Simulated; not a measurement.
## InSe/InSe (GaSe type bilayer): converging the G0W0 gap

How do accuracy and time trade against each other in G0W0 on InSe/InSe (GaSe type bilayer)?

Main program and level: unnamed code; G0W0 on PBEsol, plane waves, PAW; PAW set soft_1.

## Step 1: The starting structure

The cell holds 8 atoms: 4 In and 4 Se. Cell: a = 3.957 Å, b = 3.957 Å, c = 50.100 Å, α = 90.0°, β = 90.0°, γ = 120.0°. It derives from In1Se1. Regions: layer 1 (InSe), 4 atoms (2 In and 2 Se); layer 2 (InSe), 4 atoms (2 In and 2 Se). Vacuum lies along c.

The structure was relaxed with PBEsol-D3(BJ). The runs that relaxed it are not among those shown. The Coulomb interaction is cut off across the vacuum.

## Step 2: 450 empty bands, screening to 44 eV

G0W0 replaces the xc potential by the self-energy, built once from these orbitals. Only a window of levels is corrected, while the sums run over the empty bands that the input names. This step takes PAW set soft_1 files.

Contents of input.yaml:

```yaml
crystal:
  lattice:
    - [3.9571502013, 0.0, 0.0]
    - [-1.9785751006, 3.4269926009, 0.0]
    - [0.0, 0.0, 50.1]
  atoms:
    - { symbol: In, position: [0.3333333333, 0.6666666667, 0.446724869] }
    - { symbol: In, position: [0.3333333333, 0.6666666667, 0.3917908252] }
    - { symbol: Se, position: [0.6666666667, 0.3333333333, 0.472484368] }
    - { symbol: Se, position: [0.6666666667, 0.3333333333, 0.3659191446] }
    - { symbol: In, position: [0.6666666667, 0.3333333333, 0.6082105793] }
    - { symbol: In, position: [0.6666666667, 0.3333333333, 0.553272518] }
    - { symbol: Se, position: [0.0, 0.0, 0.6340808554] }
    - { symbol: Se, position: [0.0, 0.0, 0.5274798219] }
  periodic: [true, true, false]
kpoints:
  mp_grid: { grid: [6, 6, 1] }
hamiltonian:
  xc: pbesol
  pseudopotentials: { kind: paw, paw: { folder: soft_1 }, xc_functional: pbe }
scf:
  occupations: { method: fixed }
gw:
  n_empty_bands: 450
  ecut_chi: 44
  qp_bands: [v2, c2]
  qp_kpoints: band_edges
  screening: { model: contour_deformation }
```

On the command line:

```
$ dft run input.yaml --threads 2 --pin off --max-ram 92160MiB --backend cuda --events-out ev --progress --plain --runs-dir out --devices 1 --max-vram 13GiB
```

Numbers of over 12 decimals in the logs are rounded to 6 here.

The program printed:

```text
GPUs: using 1 of 1 available (devices: 1).
Engine: dft, x86_64-unknown-linux-gnu
Pseudopotentials: kind: paw
Pseudopotential: In, paw, valence charge 13, recommended cutoff 420 eV (normal), soft_1/In.paw
Pseudopotential: Se, paw, valence charge 16, recommended cutoff 420 eV (normal), soft_1/Se.paw
Functional definition: PBEsol
  exchange = pbesol_x
  correlation = pbesol_c
device memory: the entry about to start is reckoned to put 4.0 GiB on a device that reports 37.7 GiB free (of which the cap on the GPU budget leaves the run 13.0 GiB)
GPU FFT provider: cuFFT
GPU libraries: cuBLAS 13.8.2, cuFFT 12.4.0, cuSOLVER 12.3.4
Crystal: 8 atoms, lattice volume = 679.412 Å³
Basis set: ecut = 420 eV, 13463 PW (Γ)
Bands: 70, of which v1, the nominal top of the filled ones, is band 58 counted from 1 (57 counted from 0)
Symmetry: 6 space group operations
Space group: P3m1 (ITA 156), of the structure as read, at distance tolerance 8.8e-5 Å
k-points: 7 of 36 (time reversal used)
Non-local potential: In, projectors of the file, l = 0: 2, l = 1: 2, l = 2: 2, l = 3: 1
Non-local potential: Se, projectors of the file, l = 0: 2, l = 1: 2, l = 2: 3, l = 3: 1
PAW form: soft (Blöchl's): semilocal exchange-correlation on the pseudo side does not see the compensation charge
PAW frozen core: In, regenerated for the run's functional, and the local potential with it (the file was generated under x = pbe(κ = 0.804, μ = 0.219515), c = pbe(β = 0.066725))
PAW frozen core: Se, regenerated for the run's functional, and the local potential with it (the file was generated under x = pbe(κ = 0.804, μ = 0.219515), c = pbe(β = 0.066725))
PAW one-centre angular grid: In, 590 points (default); XC on 64 Gauss nodes
PAW one-centre angular grid: Se, 590 points (default); XC on 64 Gauss nodes
Initial density: superposition of atomic densities (neutral atoms: chi_scale 0, normalization atom)
Initial wavefunctions: pseudopotential atomic-orbital guess
GPU buffer pool allocated for 262440 grid points (all kernels)
GPU transforms: local potential and band sums: pruned to the plane-wave sphere, on 25×27×360
Functional: x = pbesol(κ = 0.804, μ = 0.123457), c = pbesol(β = 0.046)
iter 1 solved again at ethr=2.93e-3 eV; its pass at ethr=3.10e-3 eV (dr2=3.40e0 eV) is discarded
SCF iter   1: F=—  HF=-43803.416277 eV  |F-HF|=—  |Δ(HF+E_count)|=         —  Δρ=1.68e-2  dr2=3.41e0  ethr=2.93e-3  ⟨swp⟩=1.0  Hψ=2381  notcnv=0  defer=55
preconditioner: auto → Resta (q_TF=auto, 2.032 Å⁻¹)  ε∞=1.8  [insulator: Δε(μ)=1.318 eV  Ē_g=13.724 eV  n_scr=110 (ndim 8)  ℏωp=12.4 eV  f_vac=0.661  ε∞_Penn≈1.8  vacuum switching on, ρ_ref=1.4e-2 e/Å³]
SCF iter   2: F=—  HF=-43802.642346 eV  |F-HF|=—  |Δ(HF+E_count)|=   7.74e-1  Δρ=8.48e-3  dr2=8.76e-1  ethr=2.93e-3  ⟨swp⟩=4.4  Hψ=869  notcnv=0  defer=68
SCF iter   3: F=—  HF=-43802.528904 eV  |F-HF|=—  |Δ(HF+E_count)|=   1.13e-1  Δρ=4.57e-3  dr2=2.27e-1  ethr=7.55e-4  ⟨swp⟩=4.0  Hψ=941  notcnv=0  defer=70
SCF iter   4: F=—  HF=-43802.498981 eV  |F-HF|=—  |Δ(HF+E_count)|=   2.99e-2  Δρ=1.38e-3  dr2=2.31e-2  ethr=1.96e-4  ⟨swp⟩=3.7  Hψ=720  notcnv=0  defer=70
SCF iter   5: F=—  HF=-43802.505481 eV  |F-HF|=—  |Δ(HF+E_count)|=   6.50e-3  Δρ=8.22e-4  dr2=7.11e-2  ethr=1.99e-5  ⟨swp⟩=5.0  Hψ=787  notcnv=0  defer=70  recentre
SCF iter   6: F=—  HF=-43802.498561 eV  |F-HF|=—  |Δ(HF+E_count)|=   6.92e-3  Δρ=2.54e-4  dr2=6.23e-4  ethr=1.99e-5  ⟨swp⟩=3.6  Hψ=639  notcnv=0  defer=70
SCF iter   7: F=—  HF=-43802.498898 eV  |F-HF|=—  |Δ(HF+E_count)|=   3.37e-4  Δρ=1.67e-4  dr2=2.66e-3  ethr=5.37e-7  ⟨swp⟩=3.3  Hψ=1038  notcnv=0  defer=70
SCF iter   8: F=—  HF=-43802.498696 eV  |F-HF|=—  |Δ(HF+E_count)|=   2.02e-4  Δρ=6.52e-5  dr2=4.45e-5  ethr=5.37e-7  ⟨swp⟩=2.7  Hψ=590  notcnv=0  defer=70
SCF iter   9: F=—  HF=-43802.498704 eV  |F-HF|=—  |Δ(HF+E_count)|=   7.53e-6  Δρ=2.59e-5  dr2=5.15e-6  ethr=3.84e-8  ⟨swp⟩=3.3  Hψ=1038  notcnv=0  defer=69
SCF iter  10: F=—  HF=-43802.498707 eV  |F-HF|=—  |Δ(HF+E_count)|=   3.34e-6  Δρ=8.07e-6  dr2=6.83e-7  ethr=4.44e-9  ⟨swp⟩=3.0  Hψ=709  notcnv=0  defer=69
SCF iter  11: F=-43802.498707 eV  HF=-43802.498707 eV  |F-HF|=5.12e-9  |Δ(HF+E_count)|=   1.09e-7  Δρ=1.51e-6  dr2=2.76e-8  ethr=8.62e-11  ⟨swp⟩=20.3  Hψ=3530  notcnv=0
SCF 1 converged in 11 iterations: F = -43802.498707 eV  dr2 = 2.76e-8
  greatest PAW one-centre occupation: 1.000 electrons in one spin orbital (limit 2), on the Se atom at site 2 (counted from 0), in its partial waves of l = 2
device memory: the entry about to start is reckoned to put 4.5 GiB (of the 4.7 GiB reckoned in all, the device holds 0.2 GiB already) on a device that reports 36.5 GiB free (of which the cap on the GPU budget leaves the run 12.9 GiB)
NSCF: frozen V_eff on 7 k-points
the band table was solved once the SCF had ended and its energy, with any forces and stress, was formed, with the checks that follow a solve (2426 applications of the Hamiltonian). They found nothing against the state; the energy, forces and stress were not computed again (output.eigenvalues in the input reference)
device memory: the entry about to start is reckoned to put 6.7 GiB on a device that reports 36.7 GiB free (of which the cap on the GPU budget leaves the run 13.0 GiB)
NSCF: frozen V_eff on 7 k-points
G₀W₀ screening: q 1/7
[... further progress lines ...]
SCF converged after 11 iterations
Free energy (F): -43802.498707 eV
Harris-Foulkes:  -43802.498707 eV  (|F-HF|=5.12e-9)
Internal energy: -43802.498707 eV  (E = F + TS)
E sigma→0 (E₀):  -43802.498707 eV
Fermi energy:    -5.643039 eV
--- Per-component energies (eV) ---
  E_band       = -3277.567572
  E_kinetic    = 1320.146350
  E_local      = -662066.361412  (includes V_loc(G=0)·N_el)
  E_nonlocal   = -96.646867
  E_hartree    = 330076.172816
  E_xc         = -904.812299
  E_vxc        = -719.485377  (∫ρ·V_xc dr)
  E_paw        = -24898.024200  (= ΣΔE_a)
  E_vpaw       = -1867.575665  (= ΣTr[D̂ρ^β])
  E_aug_tail   = -0.000910  (compensation charges beyond the density's cutoff)
  E_ewald      = 312762.050394
  E_core_change = 4.977421  (= ΣΔE_core)
  E_smearing   = -0.000000  (= −TS)
  E_closure    = -0.000000  (closes the sum)
  Σ components = -43802.498707   (vs F -43802.498707, Δ=0.00e0)
--- Band table (eV; the first three rows and the last of 7) ---
  k-point 0: bands = [... 54 lower, -6.3407, -6.2690, -6.2690, -5.6995, -4.4682, -3.6735, -3.0620, -2.9438, ... 8 higher]
  k-point 1: bands = [... 54 lower, -6.6505, -6.5259, -6.2197, -5.6430, -3.3846, -3.1227, -2.4537, -2.3440, ... 8 higher]
  k-point 2: bands = [... 54 lower, -7.1688, -6.9996, -6.4938, -6.2923, -3.7211, -3.4769, -3.2799, -3.0241, ... 8 higher]
  k-point 6: bands = [... 54 lower, -7.4943, -7.3387, -7.1525, -6.9217, -3.6496, -3.5264, -2.7708, -2.7268, ... 8 higher]
  ° read free of the cell's end (the report's vacuum.weakly_bound_levels)
--- G₀W₀: contour deformation, 7 samples at zero and on the imaginary axis and 2 off it, 36 q-points, 450 empty bands' worth ---
  eigenvalues of the whole cell's RPA ε∞ on this k-mesh (on a slab, of 1 + 4πα/V) = 1.2843, 3.5751, 3.5751; static W/v taken at q = 0 is 0.418665
  bands read: the sum over 508 bands ends inside a degenerate multiplet in 1 slot, whose members it reads at an even weight; the widest, k=0: bands 508 to 509 (counted from 1) at 1/2 each
  gw.qp_kpoints: band_edges: 6 of 7 stored k-points solved, in 1 pass; an edge of the gap read off the rows below is read off those points alone
    valence top: of the k-points left out ik 5 came nearest to being solved in a further pass, in band 58 (counted from 1, as in the quasiparticle table): it holds the edge there only if its correction is more favourable than any solved in that band by at least 0.961 eV; those differ by 0.168 eV
    conduction bottom: of the k-points left out ik 5 came nearest to being solved in a further pass, in band 59 (counted from 1, as in the quasiparticle table): it holds the edge there only if its correction is more favourable than any solved in that band by at least 0.832 eV; those differ by 0.441 eV
    ik  band        ε_KS         Σx   Σc(E_QP)       V_xc       Z   E_QP_lin       E_QP  E_QP is
     0    57     -6.2690   -18.1504     1.9739   -15.9966  0.7534    -6.4496    -6.4489  root
     0    58     -5.6995   -15.3413     1.1961   -14.0071  0.7576    -5.8379    -5.8375  root
     0    59     -4.4682   -10.4269    -2.7234   -13.8499  0.7800    -3.7602    -3.7687  root
     0    60     -3.6735   -10.3962    -2.8683   -14.0672  0.7692    -2.8694    -2.8708  root
     1    57     -6.2197   -15.6834     1.6209   -13.7714  0.7486    -6.5133    -6.5108  root
     1    58     -5.6430   -16.2452     1.4342   -14.6343  0.7575    -5.8203    -5.8197  root
     1    59     -3.3846   -10.8425    -3.0350   -14.7280  0.7693    -2.5168    -2.5342  root
     1    60     -3.1227   -10.6396    -3.1578   -14.6673  0.7641    -2.2258    -2.2528  root
     2    57     -6.4938   -15.6632     1.6148   -13.7669  0.7489    -6.7773    -6.7752  root
     2    58     -6.2923   -15.6810     1.5221   -13.9060  0.7532    -6.5468    -6.5454  root
     2    59     -3.7211    -7.5707    -3.1987   -11.3308  0.7814    -3.1531    -3.1597  root
     2    60     -3.4769    -9.2243    -3.1862   -13.1617  0.7730    -2.7116    -2.7258  root
     3    57     -7.0242   -15.2429     1.7015   -13.2172  0.7449    -7.3516    -7.3483  root
     3    58     -6.8876   -15.0813     1.5929   -13.1823  0.7486    -7.1959    -7.1937  root
     3    59     -3.9818    -8.4926    -3.0517   -12.1331  0.7800    -3.3861    -3.3930  root
     3    60     -3.8864    -8.9709    -3.0452   -12.6744  0.7776    -3.2192    -3.2282  root
     4    57     -6.1912   -15.8658     1.5804   -14.0214  0.7517    -6.4569    -6.4552  root
     4    58     -6.0237   -16.2727     1.5762   -14.4744  0.7543    -6.2468    -6.2458  root
     4    59     -2.9138   -10.5781    -3.3117   -14.7995  0.7632    -1.9829    -2.0041  root
     4    60     -2.7437    -9.7871    -3.3719   -13.9911  0.7619    -1.8928    -1.9116  root
     6    57     -7.1525   -14.9599     1.5887   -13.0416  0.7509    -7.4852    -7.4821  root
     6    58     -6.9217   -15.6736     1.7090   -13.6748  0.7503    -7.2134    -7.2115  root
     6    59     -3.6496    -7.3079    -3.0890   -10.8652  0.7776    -3.1767    -3.1814  root
     6    60     -3.5264    -7.3022    -3.0909   -10.8507  0.7760    -3.0641    -3.0688  root
```

Run time: 75 s. Hardware: 1 × NVIDIA H100 80GB HBM3 (shared by 6 runs) with 2 threads of AMD EPYC 7R13 (Zen 3), shared host; peak memory 2.4 GiB.

Reading the cycles: dr2 is the Hartree energy of the density residual (eV), the measure of convergence; HF is the Harris–Foulkes estimate of the energy, which meets the free energy F at convergence.

This step gave:

```
bands summed                                 : 508
plane waves in the screening matrix          : 439
q-points in the mesh                         : 36
G0W0 gap on the mesh                         : 2.051 eV
k of the valence top                         : 0, 0.1667, 0
k of the conduction bottom                   : 0, 0, 0
starting gap on the mesh                     : 1.175 eV
Z at the valence top                         : 0.7575
Z at the conduction bottom                   : 0.7800
least direct G0W0 gap on the computed points : 2.069 eV
```

The gap on the mesh goes from 1.17 eV to 2.05 eV, a correction of +0.88 eV. Between the two edge states, bare exchange in place of the xc potential would open the gap by 5.03 eV, and correlation takes back 4.16 eV.

## Step 3: 1103 empty bands, screening to 80 eV

Bands and screening cutoff are moved together, since each hides the error of the other.

Edit input.yaml of step 2 so:

```diff
@@ -22,5 +22,6 @@
   occupations: { method: fixed }
+  convergence: { dr2_threshold: 1.0e-10 }
 gw:
-  n_empty_bands: 450
-  ecut_chi: 44
+  n_empty_bands: 1103
+  ecut_chi: 80.0
   qp_bands: [v2, c2]
```

The program printed:

```text
GPUs: using 1 of 1 available (devices: 1).
[...]
GPU FFT provider: cuFFT
GPU libraries: cuBLAS 13.8.2, cuFFT 12.4.0, cuSOLVER 12.3.4
Crystal: 8 atoms, lattice volume = 679.412 Å³
Basis set: ecut = 420 eV, 13463 PW (Γ)
Bands: 70, of which v1, the nominal top of the filled ones, is band 58 counted from 1 (57 counted from 0)
Symmetry: 6 space group operations
[...]
k-points: 7 of 36 (time reversal used)
[...]
GPU buffer pool allocated for 262440 grid points (all kernels)
[...]
SCF iter  15: F=-43802.498707 eV  HF=-43802.498707 eV  |F-HF|=3.49e-10  |Δ(HF+E_count)|=  2.91e-11  Δρ=2.94e-8  dr2=1.44e-11  ethr=1.00e-12  ⟨swp⟩=20.7  Hψ=2820  notcnv=0
SCF 1 converged in 15 iterations: F = -43802.498707 eV  dr2 = 1.44e-11
[...]
NSCF: frozen V_eff on 7 k-points
[...]
WARN: eigensolver did not converge (k=1): 2 band(s) unlocked after 6 eigensolves, warm-restarted (20 sweeps on the last) at ethr=2.12e-11 eV (storage-precision floor; scheduled 1.00e-12 eV) (lowest unlocked band 1164, counted from 0; max residual 3.34e-4 eV among the unlocked bands, 3.34e-4 eV over every band; other slots of this pass that fall short are told together in one closing line; warning suppressed until the next SCF loop or pass starts)
G₀W₀ screening: q 1/7
[... further progress lines ...]
SCF converged after 15 iterations
Free energy (F): -43802.498707 eV
[...]
Internal energy: -43802.498707 eV  (E = F + TS)
E sigma→0 (E₀):  -43802.498707 eV
Fermi energy:    -5.643008 eV
[...]
° read free of the cell's end (the report's vacuum.weakly_bound_levels)
[...]
band pass: the eigensolver left bands unlocked in 1 slot; of largest residual, k=1: 1 band unlocked, the lowest band 1165 (counted from 1), max residual 4.11e-5 eV over all its bands; `*` marks the rows of those k-points, and any row can be off: every row's sums read bands of every k-point
[...]
0    57     -6.2690   -18.1503     1.6628   -15.9966  0.7480    -6.7654    -6.7599  root
     0    58     -5.6995   -15.3413     0.9260   -14.0071  0.7532    -6.1109    -6.1076  root
     0    59     -4.4682   -10.4269    -2.9760   -13.8499  0.7771    -4.0182    -4.0212  root
     0    60     -3.6735   -10.3962    -3.1403   -14.0672  0.7659    -3.1426    -3.1428  root
     1    57     -6.2197   -15.6834     1.3683   -13.7714  0.7446    -6.7766    -6.7634  root *
     1    58     -5.6430   -16.2452     1.1433   -14.6343  0.7529    -6.1151    -6.1106  root *
     1    59     -3.3846   -10.8425    -3.3248   -14.7280  0.7660    -2.8174    -2.8239  root *
     1    60     -3.1226   -10.6396    -3.4440   -14.6673  0.7604    -2.5307    -2.5390  root *
     2    57     -6.4937   -15.6632     1.3528   -13.7669  0.7452    -7.0455    -7.0372  root
     2    58     -6.2923   -15.6810     1.2496   -13.9059  0.7495    -6.8247    -6.8178  root
     2    59     -3.7211    -7.5707    -3.3720   -11.3308  0.7803    -3.3300    -3.3329  root
     2    60     -3.4769    -9.2244    -3.4349   -13.1618  0.7706    -2.9688    -2.9744  root
[...]
6    57     -7.1524   -14.9600     1.3334   -13.0416  0.7489    -7.7483    -7.7374  root
     6    58     -6.9217   -15.6737     1.4417   -13.6749  0.7469    -7.4869    -7.4787  root
     6    59     -3.6496    -7.3079    -3.2405   -10.8651  0.7764    -3.3309    -3.3329  root
     6    60     -3.5263    -7.3022    -3.2353   -10.8507  0.7748    -3.2110    -3.2131  root
```

The job ended after 2.2 min (1 × NVIDIA H100 80GB HBM3 (shared by 6 runs) with 2 threads; peak memory 4.8 GiB; 3.2 min of CPU time).

Numbers from this step:

```yaml
bands_summed: 1161
plane_waves_in_the_screening_matrix: 1051
q_points_in_the_mesh: 36
g0w0_gap_on_the_mesh: 2.086 eV
k_of_the_valence_top: 0, 0, 0
k_of_the_conduction_bottom: 0, 0, 0
starting_gap_on_the_mesh: 1.175 eV
z_at_the_valence_top: 0.7532
z_at_the_conduction_bottom: 0.7771
least_direct_g0w0_gap_on_the_computed_points: 2.086 eV
```

Against the run with 6×6×1 mesh, 450 empty bands, screening to 44 eV, PAW set soft_1 files, the gap moves by +0.04 eV.

## Step 4: Convergence and cost

Times are wall times on 1 × NVIDIA H100 80GB HBM3 (shared by 6 runs) with 2 threads of AMD EPYC 7R13 (Zen 3), shared host, good to a factor of about two.

```tsv
mesh	files	frequency	bands summed	cutoff (eV)	start (eV)	G0W0 (eV)	time	host memory (GiB)
6×6×1	PAW set soft_1	contour deformation	508	44	1.175	2.051	75 s	2.4
6×6×1	PAW set soft_1	contour deformation	1161	80	1.175	2.086	2.2 min	4.8
```

The parts of the quasiparticle energy at the two band edges (eV; QP = start + Σx + Σc − Vxc):

```tsv
run	edge	start	Σx	Σc	Vxc	Z	QP
508 bands	valence top	-5.64	-16.25	1.43	-14.63	0.76	-5.82
508 bands	conduction bottom	-4.47	-10.43	-2.72	-13.85	0.78	-3.77
1161 bands	valence top	-5.70	-15.34	0.93	-14.01	0.75	-6.11
1161 bands	conduction bottom	-4.47	-10.43	-2.98	-13.85	0.78	-4.02
```

 Where G0W0 reorders the edges (1161 bands), the two states listed lie further apart at the start than the starting gap.

## Step 5: Summary of results

```json
{"508 bands, 44 eV": "2.051 eV", "1161 bands, 80 eV": "2.086 eV", "mesh and start": "6×6×1, PBEsol"}
```

What this shows: From 508 to 1161 bands the gap moves by +0.04 eV. The states at the edges change along the series or lie close to crossing, so no limit is drawn from it. The 6×6×1 mesh misses a band edge: over a band path and the mesh of a run apart the PBEsol gap is 1.12 eV, so the G0W0 gap over the zone may lie about 0.05 eV below its value on the mesh. The mesh in the plane is coarse for a sheet; gap and any exciton binding can still move on denser ones. The many-body steps are scalar-relativistic: spin-orbit coupling is not in them.

[Paths, hosts, dates, memory and timing lines, banners, echoed tables and standing remarks are left out of the program output.]

[Logs are printed without paths, hosts, clocks, repeated set-up lines and the standing remarks that a program may print on its own settings, such as how far it seeks lower states.]

[Runs of the session that timed out or met a known fault of the program may be left out.]

[Cells called generated may have been cut or substituted from an entry of the Crystallography Open Database or the Materials Project.]

[Hosts, paths, dates, database ids (printed as entryN), source tags and the programs' standing remarks are cut or masked in the printed files.]
